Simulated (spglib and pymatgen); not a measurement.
Input:

```xyz
18
Lattice="2.1839 -9.5088 0.0000 2.1839 9.5088 0.0000 0.0000 0.0000 13.4256" Properties=species:S:1:pos:R:3 pbc="T T T"
Ba     2.1839     6.9681    10.9177
Ba     2.1839    -6.9681     4.2049
Ba     2.1839     7.2724     2.4408
Ba     2.1839    -7.2724     9.1536
Yb     2.1839     5.5513     6.9088
Yb     2.1839    -5.5513     0.1960
In     2.1839     1.0346    12.5906
In     2.1839    -1.0346     5.8777
Se     2.1839     2.6701     6.7276
Se     2.1839    -2.6701     0.0148
Se     2.1839     3.9576     2.1494
Se     2.1839    -3.9576     8.8623
Se     2.1839     3.5639    11.6373
Se     2.1839    -3.5639     4.9245
Se     2.1839    -0.0875    10.2894
Se     2.1839     0.0875     3.5766
Se     2.1839     8.5580     7.4083
Se     2.1839    -8.5580     0.6954
```

Question: Find the space group, the conventional cell and the occupied Wyckoff positions.

Answer: Orthorhombic, point group mm2, Pearson symbol oS36; the primitive cell holds 18 atoms. Sites, in one of the equivalent choices of origin:

Space group Cmc2₁ (No. 36); a = 4.3678 Å, b = 19.0177 Å, c = 13.4256 Å, α = 90.00°, β = 90.00°, γ = 90.00°

```tsv
atom	site	symmetry	x	y	z
Ba	4a	m..	0.0000	0.1336	0.6868
Ba	4a	m..	0.0000	0.1176	0.3182
Yb	4a	m..	0.0000	0.2081	0.9854
In	4a	m..	0.0000	0.5544	0.0622
Se	4a	m..	0.0000	0.6404	0.4989
Se	4a	m..	0.0000	0.2919	0.3399
Se	4a	m..	0.0000	0.6874	0.1332
Se	4a	m..	0.0000	0.4954	0.2336
Se	4a	m..	0.0000	0.0500	0.9482
```

Coordinates from mp-1188896 of the Materials Project (computed, not measured). Analysis: spglib and pymatgen, 0.01 Å.
